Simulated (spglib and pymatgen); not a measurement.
## NdCoSb2: one structure

```
CELL_PARAMETERS angstrom
      4.38998     0.00000     0.00000
      0.00000     4.38998     0.00000
      0.00000     0.00000     9.85993
ATOMIC_POSITIONS crystal
  Nd 0.00000 0.50000 0.74400
  Nd 0.50000 0.00000 0.25600
  Co 0.50000 0.50000 0.50000
  Co 0.00000 0.00000 0.50000
  Sb 0.50000 0.50000 0.00000
  Sb 0.00000 0.00000 0.00000
  Sb 0.00000 0.50000 0.36611
  Sb 0.50000 0.00000 0.63389
```

Task: Convert this structure to an XYZ file.

Result: 
```xyz
8
Lattice="4.3900 0.0000 0.0000 0.0000 4.3900 0.0000 0.0000 0.0000 9.8599" Properties=species:S:1:pos:R:3 pbc="T T T"
Nd     0.0000     2.1950     7.3358
Nd     2.1950     0.0000     2.5241
Co     2.1950     2.1950     4.9300
Co     0.0000     0.0000     4.9300
Sb     2.1950     2.1950     0.0000
Sb     0.0000     0.0000     0.0000
Sb     0.0000     2.1950     3.6098
Sb     2.1950     0.0000     6.2501
```

The structure is the DFT-relaxed one (GGA, GGA+U or r2SCAN) of Materials Project entry mp-1078695. Worked out with spglib and pymatgen to 0.01 Å.
